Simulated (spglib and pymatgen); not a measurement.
An unreduced description of a crystal follows.

```
BaZr(SiO3)3
1.0
   11.11729    11.05119     0.14931
  -10.07355     0.68930     1.48324
   -0.06112    -6.37922     2.54945
Ba O Si Zr
2 18 6 2
Direct
  0.94960   0.13676   0.54374
  0.94960   0.63676   0.54374
  0.35860   0.16292   0.27742
  0.52815   0.96531   0.98341
  0.35860   0.42860   0.27742
  0.86528   0.93528   0.05042
  0.23217   0.16933   0.68743
  0.08848   0.02564   0.10407
  0.86528   0.43528   0.78410
  0.23217   0.66933   0.24776
  0.62492   0.69492   0.30338
  0.86528   0.66960   0.05042
  0.52815   0.46531   0.83972
  0.62492   0.92924   0.81006
  0.35860   0.92860   0.03706
  0.86528   0.16960   0.78410
  0.62492   0.42924   0.30338
  0.35860   0.66292   0.03706
  0.62492   0.19492   0.81006
  0.08848   0.52564   0.40005
  0.34102   0.27818   0.38155
  0.34102   0.77818   0.88019
  0.50321   0.94037   0.70593
  0.00457   0.94173   0.20729
  0.00457   0.44173   0.04510
  0.50321   0.44037   0.04238
  0.61627   0.80342   0.54374
  0.61627   0.30342   0.54374
```

Question: Determine the space group and list the independent atoms.

Answer: Hexagonal, point group -6m2, Pearson symbol hP28; the primitive cell holds 28 atoms. Sites, in one of the equivalent choices of origin:

Space group P-6c2 (No. 188); a = b = 6.8701 Å, c = 10.2055 Å, α = β = 90.00°, γ = 120.00°

| atom | site | symmetry | x | y | z |
|---|---|---|---|---|---|
| Ba | 2a | 3.2 | 0.0000 | 0.0000 | 0.0000 |
| Zr | 2e | 3.2 | 0.6667 | 0.3333 | 0.0000 |
| Si | 6k | m.. | 0.0550 | 0.6086 | 0.2500 |
| O | 12l | 1 | 0.4090 | 0.3247 | 0.1172 |
| O | 6k | m.. | 0.1389 | 0.4214 | 0.2500 |

Structure: Materials Project mp-1214228, relaxed with DFT. (spglib and pymatgen; tolerance 0.01 Å.)
